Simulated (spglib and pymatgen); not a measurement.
An unreduced description of a crystal follows.

```cif
data_As4
_chemical_formula_sum 'As4'
_space_group_name_H-M_alt 'P 1'
_space_group_IT_number 1
_cell_length_a 7.62989
_cell_length_b 4.73987
_cell_length_c 12.33392
_cell_angle_alpha 112.600
_cell_angle_beta 63.246
_cell_angle_gamma 51.594
loop_
_space_group_symop_operation_xyz
  'x, y, z'
loop_
_atom_site_label
_atom_site_type_symbol
_atom_site_fract_x
_atom_site_fract_y
_atom_site_fract_z
_atom_site_occupancy
As1 As 0.44557 0.00715 0.04039 1
As2 As 0.44557 0.36335 0.24951 1
As3 As 0.44557 0.21627 0.74951 1
As4 As 0.44557 0.15423 0.54039 1
```

Task: Determine the space group and list the independent atoms.

Result: Orthorhombic, point group mmm, Pearson symbol oS8; the primitive cell holds 4 atoms. Sites, in one of the equivalent choices of origin:

Space group Cmce (No. 64); a = 3.6519 Å, b = 11.3868 Å, c = 4.7399 Å, α = β = γ = 90.00°

| atom | site | symmetry | x | y | z |
|---|---|---|---|---|---|
| As | 8f | m.. | 0.0000 | 0.3954 | 0.4265 |

Coordinates from mp-158 of the Materials Project (computed, not measured). Analysis: spglib and pymatgen, 0.01 Å.
